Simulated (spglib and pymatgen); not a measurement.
```cif
data_Hf4Pd4
_chemical_formula_sum 'Hf4 Pd4'
_space_group_name_H-M_alt 'Cmcm'
_space_group_IT_number 63
_space_group_name_Hall '-C 2c 2'
_cell_length_a 3.28093
_cell_length_b 10.29807
_cell_length_c 4.34850
_cell_angle_alpha 90.000
_cell_angle_beta 90.000
_cell_angle_gamma 90.000
loop_
_space_group_symop_operation_xyz
  'x, y, z'
  '-x, -y, -z'
  '-x, -y, z+1/2'
  'x, y, -z+1/2'
  'x, -y, -z'
  '-x, y, z'
  '-x, y, -z+1/2'
  'x, -y, z+1/2'
  'x+1/2, y+1/2, z'
  '-x+1/2, -y+1/2, -z'
  '-x+1/2, -y+1/2, z+1/2'
  'x+1/2, y+1/2, -z+1/2'
  'x+1/2, -y+1/2, -z'
  '-x+1/2, y+1/2, z'
  '-x+1/2, y+1/2, -z+1/2'
  'x+1/2, -y+1/2, z+1/2'
loop_
_atom_site_label
_atom_site_type_symbol
_atom_site_symmetry_multiplicity
_atom_site_Wyckoff_symbol
_atom_site_fract_x
_atom_site_fract_y
_atom_site_fract_z
_atom_site_occupancy
Hf1 Hf 4 c 0.00000 0.14251 0.75000 1
Pd1 Pd 4 c 0.00000 0.58915 0.25000 1
```

Do the factor-group analysis of the Γ-point phonons.

Point group mmm, 4 atoms in the primitive cell, 12 modes. Γ = 2Ag + 2B1g + 2B3g + 2B1u + 2B2u + 2B3u. Acoustic: B1u + B2u + B3u. IR active: B1u + B2u + B3u. Raman active: 2Ag + 2B1g + 2B3g. Silent: none. (Labels as in phonopy's character tables, standard setting.)

Coordinates from mp-1007692 of the Materials Project (computed, not measured). (spglib and pymatgen; tolerance 0.01 Å.)
